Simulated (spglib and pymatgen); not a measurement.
Space group Pm-3m (No. 221); a = 3.762 Å, b = 3.762 Å, c = 3.762 Å, α = 90.00°, β = 90.00°, γ = 90.00°

```csv
atom,site,symmetry,x,y,z
Mg,1a,m-3m,0.0000,0.0000,0.0000
Co,3c,4/mm.m,0.0000,0.5000,0.5000
C,1b,m-3m,0.5000,0.5000,0.5000
```

**Question.** How many optical modes are there at Γ, of which symmetry, and which show in IR and Raman spectra?

**Answer.** Point group m-3m, 5 atoms in the primitive cell, 15 modes. Γ = 4T1u + T2u. Acoustic: T1u. IR active: 3T1u. Raman active: none. Silent: T2u. (Labels as in phonopy's character tables, standard setting.)

Coordinates from mp-20424 of the Materials Project (computed, not measured). Worked out with spglib and pymatgen to 0.01 Å.
